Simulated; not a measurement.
## Lattice dynamics of (AlSb)3(CdSe)1 [001] superlattice, started as zinc blende

How does (AlSb)3(CdSe)1 [001] superlattice, started as zinc blende vibrate, and is this structure a minimum?

Method: DFT PBEsol, scalar-relativistic, plane waves, PAW.

The structure was built from a prototype and need not be the compound's stable phase.

## (1) The structure

The structure is orthorhombic, space group Pmm2 (No. 25). Conventional cell: a = 4.326 Å, b = 4.326 Å, c = 12.235 Å, α = 90.00°, β = 90.00°, γ = 90.00°. Al has 2 Se at 2.65 Å and 2 Sb at 2.65 Å nearest. Al has 4 Sb at 2.65 Å nearest. Nearest to Cd lie 2 Sb at 2.65 Å and 2 Se at 2.65 Å. Sb has 4 Al at 2.65 Å nearest. Nearest to Sb lie 4 Al at 2.65 Å. Farther neighbours and most contacts between anions are not listed.

## (2) Rough relaxation

A rough relaxation comes first, because large forces or stress need no tight tolerances yet.

input.yaml reads:

```yaml
crystal:
  lattice:
    - [3.05875, 3.05875, 0.0]
    - [-3.05875, 3.05875, 0.0]
    - [0.0, 0.0, 12.235]
  atoms:
    - { symbol: Al, position: [0.0, 0.0, 0.0] }
    - { symbol: Al, position: [0.5, 0.5, 0.25] }
    - { symbol: Al, position: [0.0, 0.0, 0.5] }
    - { symbol: Cd, position: [0.5, 0.5, 0.75] }
    - { symbol: Sb, position: [0.5, 0.0, 0.125] }
    - { symbol: Sb, position: [0.0, 0.5, 0.375] }
    - { symbol: Sb, position: [0.5, 0.0, 0.625] }
    - { symbol: Se, position: [0.0, 0.5, 0.875] }
kpoints:
  mp_grid: { grid: [6, 6, 2] }
hamiltonian:
  xc: pbesol
scf:
  occupations: { method: gaussian, width: 0.1 }
output:
  forces: true
  stress: true
  eigenvalues: true
relax:
  adjacent_minimum: "off"
  f_tol: 0.05
  max_steps: 80
  cell: { stress_tol: 0.5 }
```

Run with:

```sh
> dft run input.yaml --threads 8 --pin off --max-ram 14336MiB --backend cpu --events-out ev --progress --plain --runs-dir out
```

Numbers of over 12 decimals in the logs are rounded to 6 here.

The program printed:

```text
The last accepted step is kept in <dir> (removed where the run ends without a failure and the disk answers)
Engine: dft, aarch64-unknown-linux-gnu
Pseudopotentials: kind: paw
Pseudopotential: Al, paw, valence charge 3, recommended cutoff 420 eV (normal), Al.paw
Pseudopotential: Cd, paw, valence charge 20, recommended cutoff 420 eV (normal), Cd.paw
[...]
- [3.079167, 3.079167, 0]
    - [-3.076459, 3.076459, 0]
    - [0, 0, 12.203173]
  atoms:
    - { symbol: Al, position: [0, 0, -0.00354211] }
    - { symbol: Al, position: [0.5, 0.5, 0.246516] }
    - { symbol: Al, position: [0, 0, 0.499283] }
    - { symbol: Cd, position: [0.5, 0.5, 0.755236] }
    - { symbol: Sb, position: [0.500000, 0, 0.118940] }
    - { symbol: Sb, position: [0, 0.5, 0.371039] }
    - { symbol: Sb, position: [0.500000, 0, 0.621582] }
    - { symbol: Se, position: [0, 0.5, 0.890947] }
[key lines of the parts left out:]
SCF converged after 5 iterations
Free energy (F): -34407.755166 eV
Fermi energy:    7.073627 eV
P = ⅓ Tr σ = 0.0063 GPa (0.063 kbar)
```

Run time: 25 s. Hardware: 8 threads of Arm Neoverse V2, shared host; peak memory 0.99 GiB.

The steps of the relaxation:

```csv
step,energy less that of the first step (eV),largest force component (eV/Å),pressure (GPa),volume (Å³)
1,0.0000,1.3414,0.79,228.94
2,-0.1629,0.4332,-0.26,232.41
3,-0.1834,0.0681,-0.03,231.35
4,-0.1840,0.0544,0.00,231.31
5,-0.1843,0.0056,0.01,231.20
6*,-0.1848,0.0056,0.01,231.20
```

Relaxation steps marked * repeat the geometry before them on a plane-wave basis chosen anew for their cell, so energy and pressure can jump there.

The run keeps the 4 symmetry operations that it works with, so distortions that break them were not tested.

```csv
"conventional cell, symmetrised",before,after,change
a (Å),4.326,4.351,+0.6 %
b (Å),4.326,4.355,+0.7 %
c (Å),12.235,12.203,-0.3 %
volume (Å³/atom),28.62,28.90,+1.0 %
```

The atoms that moved most (Å, as changes of fractional coordinates times the final cell):

```csv
atom,dx,dy,dz,length
Se8,0.000,0.000,0.195,0.195
Sb5,0.000,0.000,-0.074,0.074
Cd4,0.000,0.000,0.064,0.064
Sb6,0.000,0.000,-0.048,0.048
Al1,0.000,0.000,-0.043,0.043
Al2,0.000,0.000,-0.043,0.043
Sb7,0.000,0.000,-0.042,0.042
Al3,0.000,0.000,-0.009,0.009
```

The relaxed structure:

```cif
data_structure
_symmetry_space_group_name_H-M 'P 1'
_symmetry_Int_Tables_number 1
_cell_length_a 4.3546
_cell_length_b 4.3508
_cell_length_c 12.2032
_cell_angle_alpha 90.000
_cell_angle_beta 90.000
_cell_angle_gamma 90.000
_cell_volume 231.20
loop_
_atom_site_label
_atom_site_type_symbol
_atom_site_fract_x
_atom_site_fract_y
_atom_site_fract_z
_atom_site_occupancy
Al1 Al 0.00000 0.00000 0.99646 1
Al2 Al 0.50000 0.50000 0.24652 1
Al3 Al 0.00000 0.00000 0.49928 1
Cd4 Cd 0.50000 0.50000 0.75524 1
Sb5 Sb 0.50000 0.00000 0.11894 1
Sb6 Sb 0.00000 0.50000 0.37104 1
Sb7 Sb 0.50000 0.00000 0.62158 1
Se8 Se 0.00000 0.50000 0.89095 1
```

Numbers from this step:

* pressure: 0.006328 GPa
* volume per atom: 28.90 Å³
* gap on the k-mesh: 0 eV

In this step the volume went from 28.62 to 28.90 Å³/atom.

## (3) Relaxation

Harmonic phonons are second derivatives at a point where the forces vanish, and they are wanted at zero stress, so atoms and cell are relaxed first.

input.yaml reads:

```yaml
crystal:
  lattice:
    - [3.0791673803, 3.0791673803, 0.0]
    - [-3.0764594533, 3.0764594533, 0.0]
    - [0.0, 0.0, 12.203172626]
  atoms:
    - { symbol: Al, position: [0.0, 0.0, -0.0035421068] }
    - { symbol: Al, position: [0.5, 0.5, 0.2465158596] }
    - { symbol: Al, position: [0.0, 0.0, 0.499283142] }
    - { symbol: Cd, position: [0.5, 0.5, 0.7552357991] }
    - { symbol: Sb, position: [0.5, 0.0, 0.1189396393] }
    - { symbol: Sb, position: [0.0, 0.5, 0.3710386815] }
    - { symbol: Sb, position: [0.5, 0.0, 0.6215815342] }
    - { symbol: Se, position: [0.0, 0.5, 0.8909474511] }
kpoints:
  mp_grid: { grid: [8, 8, 4] }
hamiltonian:
  xc: pbesol
scf:
  occupations: { method: gaussian, width: 0.1 }
output:
  forces: true
  stress: true
  eigenvalues: true
relax:
  adjacent_minimum: "off"
  f_tol: 0.005
  max_steps: 80
  cell: { stress_tol: 0.05 }
```

The program printed:

```text
[...]
Crystal: 8 atoms, lattice volume = 231.200 Å³
Basis set: ecut = 420 eV, 4513 PW (Γ), exchange–correlation on 60×60×180 points (8 copies of the dense FFT grid, shifted against one another)
Bands: 54, of which v1, the nominal top of the filled ones, is band 45 counted from 1 (44 counted from 0)
Symmetry: 4 space group operations
[...]
k-points: 75 of 256 (time reversal used)
[...]
- [3.077063, 3.077063, 0]
    - [-3.077775, 3.077775, 0]
    - [0, 0, 12.204580]
  atoms:
    - { symbol: Al, position: [0, 0, -0.00345924] }
    - { symbol: Al, position: [0.5, 0.5, 0.246508] }
    - { symbol: Al, position: [0, 0, 0.499337] }
    - { symbol: Cd, position: [0.5, 0.5, 0.754769] }
    - { symbol: Sb, position: [0.5, 0, 0.118989] }
    - { symbol: Sb, position: [0, 0.5, 0.371161] }
    - { symbol: Sb, position: [0.5, 0, 0.621630] }
    - { symbol: Se, position: [0, 0.5, 0.891064] }
[key lines of the parts left out:]
SCF converged after 6 iterations
Free energy (F): -34407.767288 eV
Fermi energy:    7.086449 eV
P = ⅓ Tr σ = -0.0005 GPa (-0.005 kbar)
```

Elapsed: 40 s, on 8 threads; peak memory 1.3 GiB.

The steps of the relaxation:

```csv
step,energy less that of the first step (eV),largest force component (eV/Å),pressure (GPa),volume (Å³)
1,0.0000,0.0295,-0.02,231.20
2,-0.0001,0.0226,0.02,231.08
3,-0.0001,0.0016,0.00,231.17
4*,-0.0001,0.0016,0.00,231.17
```

Relaxation steps marked * repeat the geometry before them on a plane-wave basis chosen anew for their cell, so energy and pressure can jump there.

The run keeps the 4 symmetry operations that it works with, so distortions that break them were not tested.

```csv
"conventional cell, symmetrised",before,after,change
a (Å),4.351,4.352,+0.0 %
b (Å),4.355,4.353,-0.0 %
c (Å),12.203,12.205,+0.0 %
volume (Å³/atom),28.90,28.90,-0.0 %
```

This step gave:

- pressure: -5.45e-4 GPa

In this step the volume went from 28.90 to 28.90 Å³/atom.

## (4) Relaxing to small forces for the phonons

Phonons need a cell at rest on their own settings, so the relaxation is repeated with tight tolerances on forces and stress, using the mesh and the filling of the phonon run that follows.

input.yaml reads:

```yaml
crystal:
  lattice:
    - [3.0770634195, 3.0770634195, 0.0]
    - [-3.077775339, 3.077775339, 0.0]
    - [0.0, 0.0, 12.2045797755]
  atoms:
    - { symbol: Al, position: [0.0, 0.0, -0.0034592407] }
    - { symbol: Al, position: [0.5, 0.5, 0.2465079733] }
    - { symbol: Al, position: [0.0, 0.0, 0.499337388] }
    - { symbol: Cd, position: [0.5, 0.5, 0.7547690385] }
    - { symbol: Sb, position: [0.5, 0.0, 0.1189894365] }
    - { symbol: Sb, position: [0.0, 0.5, 0.3711612854] }
    - { symbol: Sb, position: [0.5, 0.0, 0.6216302203] }
    - { symbol: Se, position: [0.0, 0.5, 0.8910638987] }
kpoints:
  mp_grid: { grid: [8, 8, 4] }
hamiltonian:
  xc: pbesol
scf:
  occupations: { method: methfessel_paxton, width: 0.2 }
output:
  forces: true
  stress: true
  eigenvalues: true
relax:
  adjacent_minimum: "off"
  f_tol: 0.001
  max_steps: 60
  cell: { stress_tol: 0.01 }
```

The program printed:

```text
[...]
Crystal: 8 atoms, lattice volume = 231.167 Å³
Basis set: ecut = 420 eV, 4513 PW (Γ), exchange–correlation on 60×60×180 points (8 copies of the dense FFT grid, shifted against one another)
Bands: 54, of which v1, the nominal top of the filled ones, is band 45 counted from 1 (44 counted from 0)
[... 1 set-up line left out ...]
[...]
k-points: 75 of 256 (time reversal used)
[...]
- [-1.168179681725742e-19, 0, 12.205405]
  atoms:
    - { symbol: Al, position: [0, 0, -0.00350055] }
    - { symbol: Al, position: [0.500000, 0.500000, 0.246478] }
    - { symbol: Al, position: [0, 0, 0.499358] }
    - { symbol: Cd, position: [0.500000, 0.500000, 0.754855] }
    - { symbol: Sb, position: [0.500000, 0, 0.118945] }
    - { symbol: Sb, position: [0, 0.500000, 0.371156] }
    - { symbol: Sb, position: [0.500000, 0, 0.621655] }
    - { symbol: Se, position: [0, 0.500000, 0.891054] }
[key lines of the parts left out:]
SCF converged after 8 iterations
Free energy (F): -34407.765878 eV
Fermi energy:    7.095791 eV
P = ⅓ Tr σ = -0.0007 GPa (-0.007 kbar)
```

Wall time 41 s (8 threads); peak memory 1.3 GiB.

Little changed from the start: no atom moved by 0.005 Å and no cell edge by 0.1 %.

This step gave:

| Item | Value |
| --- | --- |
| pressure | -7.29e-4 GPa |

The largest force component left is 0.22 meV/Å and the pressure is -0.001 GPa, within the tolerances set. The cell now holds 28.90 Å³/atom.

## (5) Linear response at the zone centre

The zone centre is the only wavevector solved here; it holds the modes that light can see, as far as symmetry allows. No field response is asked, since the mesh shows no gap.

input.yaml reads:

```yaml
crystal:
  lattice:
    - [3.0770652535, 3.0770652535, 0.0]
    - [-3.0775867157, 3.0775867157, 0.0]
    - [0.0, 0.0, 12.2054046925]
  atoms:
    - { symbol: Al, position: [0.0, 0.0, -0.0035005513] }
    - { symbol: Al, position: [0.5, 0.5, 0.2464775155] }
    - { symbol: Al, position: [0.0, 0.0, 0.4993576481] }
    - { symbol: Cd, position: [0.5, 0.5, 0.7548553812] }
    - { symbol: Sb, position: [0.5, 0.0, 0.1189447585] }
    - { symbol: Sb, position: [0.0, 0.5, 0.3711560044] }
    - { symbol: Sb, position: [0.5, 0.0, 0.6216550168] }
    - { symbol: Se, position: [0.0, 0.5, 0.8910542268] }
kpoints:
  mp_grid: { grid: [8, 8, 4] }
hamiltonian:
  xc: pbesol
scf:
  occupations: { method: methfessel_paxton, width: 0.2 }
output:
  eigenvalues: true
phonons:
  method: dfpt
```

The program printed:

```text
zone centre: on kpoints.mp_grid the ground state, and the responses unless they are solved on pairs of k-points, stand on 102 of the mesh's 256 k-points, reduced under 2 symmetry operations, with k and −k counted as one. Each operation leaves every solved displacement unchanged or reverses it
[...]
Crystal: 8 atoms, lattice volume = 231.169 Å³
Basis set: ecut = 420 eV, 4513 PW (Γ), exchange–correlation on 60×60×180 points (8 copies of the dense FFT grid, shifted against one another)
Bands: 54, of which v1, the nominal top of the filled ones, is band 45 counted from 1 (44 counted from 0)
[... 1 set-up line left out ...]
k-points: 102 of 256 (irreducible under 2 space group operations, time reversal used)
[...]
SCF iter   1: F=—  HF=-34407.776716 eV  |F-HF|=—  |Δ(HF+E_count)|=         —  Δρ=3.66e-3  dr2=6.32e-2  ethr=1.77e-3  ⟨swp⟩=7.0  Hψ=21230  notcnv=0
[...]
SCF iter  12: F=-34407.765878 eV  HF=-34407.765878 eV  |F-HF|=0.00e0  |Δ(HF+E_count)|=  7.28e-12  S|Δr|=    0.00e0  Δρ=2.78e-8  dr2=2.29e-12  ethr=1.00e-12  ⟨swp⟩=12.6  Hψ=28929  notcnv=0
SCF 1 converged in 12 iterations: F = -34407.765878 eV  dr2 = 2.29e-12
[...]
DFPT response loops at Γ: preconditioner auto → Kerker (q_TF=auto, 2.331 Å⁻¹) (partly filled bands, converged f_vac=0.034); β = 1.00, the filter's whole step (`scf.mixing.beta` (0.50) is not read by the response loops under this deck's `scf.mixing.preconditioner`; to damp them name `kerker` or `kerker_dos`, under which they read `scf.mixing.beta`, and type it under 1.00, their step now; both keys bind the ground state too); Broyden in place of MSR1
SCF converged after 12 iterations
[...]
Free energy (F): -34407.765878 eV
[...]
Internal energy: -34407.760630 eV  (E = F + TS)
E sigma→0 (E₀):  -34407.764566 eV
Entropy (-TS):   -0.005248 eV (-0.656 meV/atom)
Fermi energy:    7.095791 eV
[...]
--- Band table (eV; the first three rows and the last of 102) ---
  k-point 0: bands = [... 41 lower, 5.5797, 6.1572, 6.4022, 6.9867, 7.0371, 7.9227, 7.9540, 8.4953, ... 5 higher]
  k-point 1: bands = [... 41 lower, 5.6420, 5.6543, 6.2908, 6.9673, 7.2562, 7.9059, 8.0510, 8.5865, ... 5 higher]
  k-point 2: bands = [... 41 lower, 5.6767, 5.7061, 6.1317, 6.8950, 7.3881, 7.8760, 8.1694, 8.7720, ... 5 higher]
  k-point 101: bands = [... 41 lower, 4.1371, 4.1483, 4.2054, 4.7097, 8.4508, 8.7144, 8.7920, 8.9430, ... 5 higher]
--- Phonons (Γ-DFPT): 16 representative perturbations + reference, on 102 of 256 k-points (Σ response iterations 51) ---
  k mesh reduced under 2 symmetry operations, with k and −k counted as one. Each operation leaves every solved displacement unchanged or reverses it
  ASR residual: 4.981e-5 → 0.000e0 eV/Å²; symmetrization residual: 2.240e-5 eV/Å²
  ASR residual per site (eV/Å²): 3.71e-5 3.74e-5 3.52e-5 1.36e-5 4.73e-5 4.24e-5 2.61e-5 4.98e-5
  Γ frequencies (cm⁻¹): 0.00 0.00 0.00 30.37 38.68 53.12 53.33 58.36 69.45 89.42 105.52 136.90 151.39 156.50 179.08 233.01 277.55 291.94 299.00 303.44 308.48 318.13 326.06 331.88
  non-analytic LO–TO correction: not included (Born effective charges unavailable; polar crystals: no LO–TO splitting at Γ)
```

The job ended after 4.3 min (8 threads; peak memory 4.3 GiB; 33 min of CPU time).

In the SCF lines HF is the Harris–Foulkes energy and dr2 the Hartree energy of the density residual, in eV; the loop may stop once dr2 is under the threshold and the program's other checks hold. Hψ counts applications of the Hamiltonian.

Numbers from this step:

| Property | Result |
| --- | --- |
| sum-rule residual before enforcement | 4.98e-5 eV/Å² |
| point group | mm2 |
| highest optical mode at the zone centre (no LO-TO term) | 331.9 cm⁻¹ |
| lowest optical zone-centre mode | 30.37 cm⁻¹ |

Patterns of degenerate modes are one choice out of their space. Modes at Γ, with each element's share of the kinetic energy:

```csv
mode,frequency (cm⁻¹),symmetry,Al %,Cd %,Sb %,Se %
1,0.0,acoustic,13,18,57,12
2,0.0,acoustic,13,18,57,12
3,0.0,acoustic,13,18,57,12
4,30.4,B2,8,34,51,8
5,38.7,B1,7,51,30,13
6,53.1,B1,16,7,76,1
7,53.3,B2,19,0,73,8
8,58.4,B1,18,0,82,0
9,69.5,B2,26,0,30,44
10,89.4,A1,6,35,59,0
11,105.5,A1,10,5,55,30
12,136.9,B1,0,24,2,74
13,151.4,A1,0,1,74,26
14,156.5,A1,2,42,29,26
15,179.1,B2,0,48,52,0
16,233.0,B2,72,0,0,28
17,277.6,B2,81,0,19,0
18,291.9,B2,81,0,19,0
19,299.0,B1,82,0,18,0
20,303.4,A1,84,0,14,3
21,308.5,B1,82,0,18,0
22,318.1,B1,82,0,18,0
23,326.1,A1,89,0,9,2
24,331.9,A1,95,0,3,1
```

Displacements in mode 4 (30.4 cm⁻¹), the largest set to 1:
```
Al1 -0.67  0.67  0.00
Al2 -0.51  0.51  0.00
Al3 -0.50  0.50  0.00
Cd4  1.00 -1.00  0.00
Sb5 -0.54  0.54  0.00
Sb6 -0.54  0.54  0.00
Sb7  0.90 -0.90  0.00
Se8 -0.57  0.57  0.00
```

Displacements in mode 10 (89.4 cm⁻¹), the largest set to 1:
```
Al1  0.00  0.00 -0.51
Al2  0.00  0.00 -0.71
Al3  0.00  0.00  0.13
Cd4  0.00  0.00  1.00
Sb5  0.00  0.00 -0.94
Sb6  0.00  0.00 -0.48
Sb7  0.00  0.00  0.68
Se8  0.00  0.00  0.09
```

Before it was imposed, the acoustic sum rule was missed by 5.0e-5 eV/Å². Small misses are needed for a sound result but don't prove that mesh and cutoff are converged. The lowest optical mode is real, 30.4 cm⁻¹.

## (6) Another isotope, element Cd, natural mass 112.414 amu

An isotope changes the mass and not the force constants, so no new electronic calculation is needed; the shifts show which modes move this element.

The same force constants with the mass of Cd changed from 112.414 to 115.905 u (phonopy, no LO-TO term). Both lists are sorted by frequency; levels can cross, so a row need not hold one and the same mode. Modes under 3 cm⁻¹ are left out. Isotope shifts, by row:

```csv
q,rank,natural mass (cm⁻¹),changed mass (cm⁻¹)
0 0 0,4,30.37,30.21
0 0 0,5,38.68,38.38
0 0 0,6,53.12,53.06
0 0 0,7,53.33,53.33
0 0 0,8,58.36,58.36
0 0 0,9,69.45,69.44
0 0 0,10,89.42,88.94
0 0 0,11,105.5,105.4
0 0 0,12,136.9,136.4
0 0 0,13,151.4,151.4
0 0 0,14,156.5,155.5
0 0 0,15,179.1,177.8
0 0 0,16,233,233
0 0 0,17,277.6,277.5
0 0 0,18,291.9,291.9
0 0 0,19,299,299
0 0 0,20,303.4,303.4
0 0 0,21,308.5,308.5
0 0 0,22,318.1,318.1
0 0 0,23,326.1,326.1
0 0 0,24,331.9,331.9
```

A mode of this element alone would shift by -1.52 %. The highest zone-centre frequency without the field goes from 331.9 to 331.9 cm⁻¹ (+0.0 %). The product of the frequency ratios over all optical modes at Γ is 0.963; the product rule, (m/m′)^(3k/2) (M′/M)^(3/2) with k = 1 such atoms and M the mass of the cell, gives 0.963.

## (7) Another isotope, element Sb, natural mass 121.76 amu

The same for Sb, from 121.76 to 122.90 u.

A mode of this element alone would shift by -0.47 %. The highest zone-centre frequency without the field goes from 331.9 to 331.8 cm⁻¹ (-0.0 %). The product of the frequency ratios over all optical modes at Γ is 0.966; the product rule, (m/m′)^(3k/2) (M′/M)^(3/2) with k = 3 such atoms and M the mass of the cell, gives 0.967.

## (8) Isotope substitution, element Se, natural mass 78.971 amu

The same for Se, from 78.97 to 81.92 u.

A mode of this element alone would shift by -1.81 %. The highest zone-centre frequency without the field goes from 331.9 to 331.8 cm⁻¹ (-0.0 %). The product of the frequency ratios over all optical modes at Γ is 0.953; the product rule, (m/m′)^(3k/2) (M′/M)^(3/2) with k = 1 such atoms and M the mass of the cell, gives 0.953.

## (9) Summary of results

| Quantity | Value |
| --- | --- |
| space group after relaxation (within 0.01 Å) | Pmm2 |
| volume per atom | 28.9 Å³ |
| electronic character | no gap on this mesh |
| highest optical mode at the zone centre (no LO-TO term) | 332 cm⁻¹ |
| lowest optical zone-centre mode | 30.4 cm⁻¹ |
| imaginary modes at Γ (the only wavevector solved) | none |

The structure is stable against zone-centre distortions, since no mode there is imaginary; runs at other wavevectors are not part of this account. The optical modes at Γ span 30 to 332 cm⁻¹. The dispersion is not part of this account. The highest mode in this list at Γ, 331.9 cm⁻¹, is mostly motion of Al (95 % of the kinetic energy). With no gap, or one that is small against the smearing, the frequencies hang on the k mesh and the smearing, most of all near Kohn anomalies. A semilocal functional can close a gap that the real compound would have, so the metallic treatment may be an artefact of the level. Spin-orbit coupling is left out, which can matter for the heavy elements here. The starting cell was built on a prototype and not taken from a measurement, so the phase need not exist. These are harmonic frequencies at zero temperature: anharmonic shifts, linewidths and thermal expansion are left out.

[Logs are printed without paths, hosts, clocks, repeated set-up lines and the standing remarks that a program may print on its own settings, such as how far it seeks lower states.]

[Hosts, paths, dates, database ids (printed as entryN), source tags and the programs' standing remarks are cut or masked in the printed files.]
